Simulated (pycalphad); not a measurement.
**Effect of Ta content in Ti-Ta**

CALPHAD calculation (pycalphad, COST 507 light-alloy database (1999)), 1 atm. These are 1990s assessments: newer ones move some temperatures and phases. Phase fractions are per mole of atoms. Diffusion is slow at the low end, where real alloys seldom reach equilibrium.

Question: One of these alloys has its liquidus at 1717 °C, its solidus at 1699 °C, and holds hcp 0.99, bcc 0.01 at 617 °C. Which?
A) Ti-40.76Ta (wt.%)
B) Ti-53.17Ta (wt.%)
C) Ti-23.98Ta (wt.%)
D) Ti-13.15Ta (wt.%)

Answer: D, Ti-13.15Ta (wt.%). The others: Ti-23.98Ta (wt.%), liquidus 1763, solidus 1729; Ti-40.76Ta (wt.%), liquidus 1850, solidus 1785; Ti-53.17Ta (wt.%), liquidus 1934, solidus 1840
